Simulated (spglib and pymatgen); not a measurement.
```cif
data_Ga2LaRh3
_chemical_formula_sum 'La1 Ga2 Rh3'
_space_group_name_H-M_alt 'P6/mmm'
_space_group_IT_number 191
_space_group_name_Hall '-P 6 2'
_cell_length_a 5.67676
_cell_length_b 5.67676
_cell_length_c 3.76873
_cell_angle_alpha 90.000
_cell_angle_beta 90.000
_cell_angle_gamma 120.000
loop_
_atom_site_label
_atom_site_type_symbol
_atom_site_symmetry_multiplicity
_atom_site_Wyckoff_symbol
_atom_site_fract_x
_atom_site_fract_y
_atom_site_fract_z
_atom_site_occupancy
La1 La 1 a 0.00000 0.00000 0.00000 1
Ga1 Ga 2 c 0.33333 0.66667 0.00000 1
Rh1 Rh 3 g 0.50000 0.50000 0.50000 1
```

Q: Describe the stacking of atomic layers parallel to (100) and the surface mesh of an ideal cut.

A: Surface mesh 3.769 Å × 5.677 Å, angle 90.0°, area 21.39 Å². The stacking repeats (up to a lateral shift) every 4.916 Å. Layers (atoms within 0.1 Å grouped), per mesh:

| layer | height (Å) | atoms | gap to next (Å) |
|---|---|---|---|
| 1 | 0.00 | Ga | 0.82 |
| 2 | 0.82 | Rh2 | 0.82 |
| 3 | 1.64 | Ga | 1.64 |
| 4 | 3.28 | La Rh | 1.64 |

Structure: Materials Project mp-1071252, relaxed with DFT. (spglib and pymatgen; tolerance 0.01 Å.)
